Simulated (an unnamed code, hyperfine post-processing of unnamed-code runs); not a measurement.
# Reading the 1H spectrum of Na2Ni3P2H2O10

Calculated values: DFT, PBEsol+U, plane-wave PAW, default files (PAW set soft_2), collinear spin, scalar-relativistic (unnamed code), contact and point-dipole shifts scaled to 298 K with Θ = 0 K (a pure Curie law); spin-only moments, above the ordering temperature.

```xyz
19
Lattice="7.2392 -2.8714 0.0000 7.2392 2.8714 0.0000 -1.2002 0.0000 4.8384" Properties=species:S:1:pos:R:3 pbc="T T T"
Ni    6.6391    1.3385    2.4192
Ni    6.6391   -1.3385    2.4192
Ni    0.0000    0.0000    0.0000
P     8.9153    0.0000    0.4597
P     4.3629    0.0000    4.3788
Na   10.2445    0.0000    3.4601
Na    3.0337    0.0000    1.3784
O    10.3876    0.0000    0.9160
O     2.8906    0.0000    3.9225
O    13.1010    0.0000    1.4002
O     0.1772    0.0000    3.4383
O     5.0439   -1.2911    3.7928
O     5.0439    1.2911    3.7928
O     8.2343    1.2911    1.0456
O     8.2343   -1.2911    1.0456
O     5.6149    0.0000    1.1093
O     7.6633    0.0000    3.7292
H    12.1341    0.0000    1.1951
H     1.1442    0.0000    3.6433
```

1H MAS at 9.4 T (400.2 MHz), 30 kHz, 298 K; contact and dipolar shift alone, no orbital or quadrupolar part; lines under 1.5 % of the strongest are left out. NMR lines, with heights relative to the strongest:

| position (ppm) | intensity |
| --- | --- |
| -363.9 | 4.3 |
| -288.9 | 17 |
| -214.0 | 63 |
| -139.0 | 100 |
| -64.1 | 65 |
| 10.9 | 42 |
| 85.9 | 17 |
| 160.8 | 35 |
| 235.8 | 42 |
| 310.7 | 13 |
| 385.7 | 29 |
| 460.6 | 27 |
| 535.6 | 29 |
| 610.6 | 19 |
| 685.5 | 10 |
| 760.5 | 4.0 |

**Question.** Which lines are isotropic ones rather than spinning sidebands, and which H atoms give them?

Sidebands are spaced by 75 ppm (the spinning rate over the resonance of 400.2 MHz). An isotropic line need not be the tallest: it is the area-weighted centre of its own family of sidebands, and the one that stays put when the rate is changed. Isotropic shifts: 86 ppm for atom 18 and the 1 atom equivalent to it (3 Ni through links of 119 to 123° (3)), reduced anisotropy 635 ppm.

Measured cost of this study's runs, whether or not they are used above (unnamed code, Na2Ni3P2H2O10, 19 atoms, k-mesh 4×4×4), all on 4 threads of Arm Neoverse V1, shared host:

| run | level | cutoff | runs | wall time |
| --- | --- | --- | --- | --- |
| relaxation of atoms and fields at the nuclei | PBEsol+U, spin-polarised | 420 eV | 1 | 70 s |
| SCF and fields at the nuclei | PBEsol+U, spin-polarised | 420 eV | 4 | 35 to 54 s each |
| SCF and fields at the nuclei | r2SCAN+U, spin-polarised | 500 eV | 1 | 79 s |
| SCF and fields at the nuclei (altered settings) | PBEsol+U+D4, spin-polarised | 420 eV | 1 | 39 s |

[Logs are printed without paths, hosts, clocks, repeated set-up lines and the standing remarks that a program may print on its own settings, such as how far it seeks lower states.]

[Hosts, paths, dates, database ids (printed as entryN), source tags and the programs' standing remarks are cut or masked in the printed files.]
